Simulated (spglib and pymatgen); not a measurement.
```
PmY
1.0
    3.68742     0.00000     0.00000
   -1.84371     3.19340     0.00000
    0.00000     0.00000     5.93134
Pm Y
1 1
Direct
  0.66667   0.33333   0.50000
  0.33333   0.66667   0.00000
```

**Question.** Give the reciprocal lattice vectors (with 2π) and the volume of the Brillouin zone.

**Answer.** rows in 1/Å:
```
1.7040  0.9838  0.0000
0.0000  1.9676  0.0000
0.0000  0.0000  1.0593
```

Zone volume 3.551 Å⁻³.

**Question.** Reduce the Γ-centred 10×10×6 Monkhorst–Pack mesh by symmetry and time reversal: how many points are left?

**Answer.** 56 of 600.

**Question.** Give a standard band path and its points in this reciprocal basis.

**Answer.** This is not unique; one that fits is the path of Hinuma et al. (seekpath, lattice type hP2): Γ–M, M–K, K–Γ, Γ–A, A–L, L–H, H–A, L–M, H–K.

| point | k1 | k2 | k3 |
|---|---|---|---|
| Γ | 0.0000 | 0.0000 | 0.0000 |
| M | 0.5000 | 0.0000 | 0.0000 |
| K | 0.3333 | 0.3333 | 0.0000 |
| A | 0.0000 | 0.0000 | 0.5000 |
| L | 0.5000 | 0.0000 | 0.5000 |
| H | 0.3333 | 0.3333 | 0.5000 |

Structure: Materials Project mp-984695, relaxed with DFT. (spglib and pymatgen; tolerance 0.01 Å.)
